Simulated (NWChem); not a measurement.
```
             SMILES    formula       geometry optimised at
-  ----------------  ---------  --------------------------
A       CC[SiH](F)F   C2H6F2Si               PBE0/def2-SVP
B      Cl[SiH]1COC1  C2H5ClOSi  B3LYP/6-31G* (spherical d)
C  C(Cl)(=C)[SiH2]O  C2H5ClOSi  B3LYP/6-31G* (spherical d)
D  [SiH2](C(=O)C)Cl  C2H5ClOSi  B3LYP/6-31G* (spherical d)
```

Task: Rank by dipole moment, lowest first, as NWChem gives it at BLYP/def2-TZVP. Flexible species stand in one conformer each, which need not be the lowest.

Result: B (0.16 D), C (0.58 D), D (1.34 D), A (2.21 D)
